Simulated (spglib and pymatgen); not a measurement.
Space group Pm-3m (No. 221); a = 3.323 Å, b = 3.323 Å, c = 3.323 Å, α = 90.00°, β = 90.00°, γ = 90.00°

```csv
atom,site,symmetry,x,y,z
Zr,1b,m-3m,0.5000,0.5000,0.5000
Zn,1a,m-3m,0.0000,0.0000,0.0000
```

Task: Do the factor-group analysis of the Γ-point phonons.

Result: Point group m-3m, 2 atoms in the primitive cell, 6 modes. Γ = 2T1u. Acoustic: T1u. IR active: T1u. Raman active: none. Silent: none. (Labels as in phonopy's character tables, standard setting.)

Task: State what symmetry allows for the dielectric, piezoelectric and elastic tensors.

Result: 
| Quantity | Value |
|---|---|
| Point group | m-3m |
| Centre of inversion | yes |
| Chiral (Sohncke) group | no |
| Spontaneous polarisation | forbidden |
| Dielectric tensor | 1 independent; non-zero ε11, ε22, ε33 |
| Piezoelectric tensor | all zero |
| Elastic tensor | 3 independent; non-zero C11, C12, C13, C22, C23, C33, C44, C55, C66 |

(Cartesian frame: a along x, b in the xy plane; Voigt indices.)

Structure: Materials Project mp-570276, relaxed with DFT. Analysis: spglib and pymatgen, 0.01 Å.
